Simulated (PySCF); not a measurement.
Gas-phase reaction: 2 AsH2 ⇌ As2 + 4 H

Energies from PySCF, thermal terms from the rigid-rotor harmonic-oscillator model, ideal gas at 1 bar. † marks an energy on the PBE0/def2-TZVP geometry and frequencies. MP2 and CCSD(T) freeze the core. Open shells (unrestricted): AsH2 (multiplicity 2), H (multiplicity 2); the rest are closed-shell singlets. As: all electrons, no relativistic terms. AsH2: computed as isolated molecules; such fragments, hydroxides, amides, oligomers or adducts are transient or little studied in the gas. MP2 isn't extrapolated to the basis-set limit. CCSD(T) isn't extrapolated to the basis-set limit.

ωB97X-V/def2-TZVP† gives ΔH°(298 K) = 781 kJ.

### Question
What do CCSD(T)/def2-SVP†, PBE0/def2-QZVP†, MP2/def2-TZVPP† give?

### Answer
CCSD(T)/def2-SVP†: 720 kJ; PBE0/def2-QZVP†: 749 kJ; MP2/def2-TZVPP†: 672 kJ. For scale, ΔH°(298 K) is 781 kJ at this level, 777 kJ at ωB97M-V/def2-TZVP†, and runs from 648 to 903 kJ over the 20 levels computed.
